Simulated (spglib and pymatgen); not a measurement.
## Sn$_{2}$Pb$_{2}$O$_{7}$: a form to analyse

Consider the following.

```
Sn2Pb2O7
1.0
    0.00000     5.37657     5.37657
    5.37657     0.00000     5.37657
    5.37657     5.37657     0.00000
Sn Pb O
4 4 14
Direct
  0.62500   0.12500   0.12500
  0.12500   0.12500   0.62500
  0.12500   0.62500   0.12500
  0.12500   0.12500   0.12500
  0.12500   0.62500   0.62500
  0.62500   0.62500   0.12500
  0.62500   0.12500   0.62500
  0.62500   0.62500   0.62500
  0.79294   0.79294   0.20706
  0.04294   0.04294   0.45706
  0.20706   0.20706   0.79294
  0.45706   0.45706   0.04294
  0.20706   0.79294   0.79294
  0.45706   0.04294   0.04294
  0.79294   0.20706   0.20706
  0.04294   0.45706   0.45706
  0.79294   0.20706   0.79294
  0.04294   0.45706   0.04294
  0.20706   0.79294   0.20706
  0.45706   0.04294   0.45706
  0.50000   0.50000   0.50000
  0.75000   0.75000   0.75000
```

**Question.** Reduce this cell to its standard setting and name the space group.

**Answer.** Cubic, point group m-3m, Pearson symbol cF88; the primitive cell holds 22 atoms. Sites, in one of the equivalent choices of origin:

Space group Fd-3m, origin choice 1 (No. 227); a = 10.7531 Å, b = 10.7531 Å, c = 10.7531 Å, α = 90.00°, β = 90.00°, γ = 90.00°

| atom | site | symmetry | x | y | z |
|---|---|---|---|---|---|
| Sn | 16d | .-3m | 0.6250 | 0.6250 | 0.6250 |
| Pb | 16c | .-3m | 0.1250 | 0.1250 | 0.1250 |
| O | 48f | 2.mm | 0.0000 | 0.0000 | 0.2929 |
| O | 8a | -43m | 0.0000 | 0.0000 | 0.0000 |

Coordinates from mp-1191975 of the Materials Project (computed, not measured). Worked out with spglib and pymatgen to 0.01 Å.
